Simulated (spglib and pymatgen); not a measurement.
```
Zr3Sn
1.0
    5.63874     0.00000     0.00000
    0.00000     5.63874     0.00000
    0.00000     0.00000     5.63874
Zr Sn
6 2
Direct
  0.50000   0.25000   0.00000
  0.50000   0.75000   0.00000
  0.25000   0.00000   0.50000
  0.75000   0.00000   0.50000
  0.00000   0.50000   0.25000
  0.00000   0.50000   0.75000
  0.50000   0.50000   0.50000
  0.00000   0.00000   0.00000
```

### Question
Give the reciprocal lattice vectors (with 2π) and the volume of the Brillouin zone.

### Answer
rows in 1/Å:
```
1.1143  0.0000  0.0000
0.0000  1.1143  0.0000
0.0000  0.0000  1.1143
```

Zone volume 1.384 Å⁻³.

### Question
Reduce the Γ-centred 4×4×4 Monkhorst–Pack mesh by symmetry and time reversal: how many points are left?

### Answer
10 of 64.

### Question
Which high-symmetry points and path would a band plot use?

### Answer
This is not unique; one that fits is the path of Hinuma et al. (seekpath, lattice type cP2): Γ–X, X–M, M–Γ, Γ–R, R–X, R–M.

```
point      k1      k2      k3
-----  ------  ------  ------
Γ      0.0000  0.0000  0.0000
X      0.0000  0.5000  0.0000
M      0.5000  0.5000  0.0000
R      0.5000  0.5000  0.5000
```

The structure is the DFT-relaxed one (GGA, GGA+U or r2SCAN) of Materials Project entry mp-30876. Analysis: spglib and pymatgen, 0.01 Å.
